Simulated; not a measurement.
Input file for the program: R-B3LYP/def2-TZVPPD on CH4O (SMILES CO) with ghost functions. Files ending in .json are basis or fitting sets from the Basis Set Exchange.

Input for the program:
```yaml
crystal:
  periodic: [false, false, false]
  atoms:
    - {symbol: C, position_ang: [-0.12030281, -0.81167546, 4.62748947]}
    - {symbol: O, position_ang: [-0.46635205, 0.51024171, 4.25447547]}
    - {symbol: H, position_ang: [-0.71900555, -1.56314826, 4.09861851]}
    - {symbol: H, position_ang: [-0.31901045, -0.90808800, 5.69459683]}
    - {symbol: H, position_ang: [0.94096720, -1.02807644, 4.45534031]}
    - {symbol: H, position_ang: [-0.31901550, 0.60192866, 3.30329082]}
basis:
  gaussian:
    orbitals: def2-TZVPPD.json
    ghost_atoms:
      - {symbol: P, position_ang: [-0.15490341, 0.32333647, 0.75781657]}
      - {symbol: H, position_ang: [-0.75203740, -0.80812252, 0.15114797]}
      - {symbol: H, position_ang: [-0.80977409, 1.25746452, -0.08037512]}
      - {symbol: H, position_ang: [1.01898219, 0.26709143, -0.03168653]}
hamiltonian:
  xc: {name: B3LYP}
scf: {lower_state_search: off}
```

Program output:

```
WARN dft: RAYON_NUM_THREADS=2 ignored (pool sized by the plan → 2); use --threads N
Functional definition: B3LYP
these checks for a lower state are left out or cut short: stability, starts, cluster_reference, orbital_swaps, neighbouring_geometries, increment
integrals: 0.13 GiB planned
1061 factors; their error is unknown
mean field: 1.21 GiB planned
mean field evaluation 1: about -3145.0901 eV, gradient 5.3e1 eV
mean field evaluation 2: about -3137.3400 eV, gradient 8.4e1 eV
mean field evaluation 4: about -3150.5256 eV, gradient 3.8e0 eV
mean field evaluation 8: about -3150.5451 eV, gradient 3.3e-2 eV
mean field -3150.54512361 eV, -115.7803977764 hartree, gradient 4.7e-6 eV, S^2 0.000000; 0 other end points of the search recorded, 0 dependent functions left out
reference -3150.54534600 eV, -115.7804059491 hartree; 9, 9 occupied and 235, 235 virtual orbitals, 1061 factors
Total energy: -3150.54534600 eV, -115.7804059491 hartree
Checks for a lower state left out: stability, starts, cluster_reference, orbital_swaps, neighbouring_geometries, increment
```

Self-consistency was reached.

Cost: around 3 core-seconds (rough).
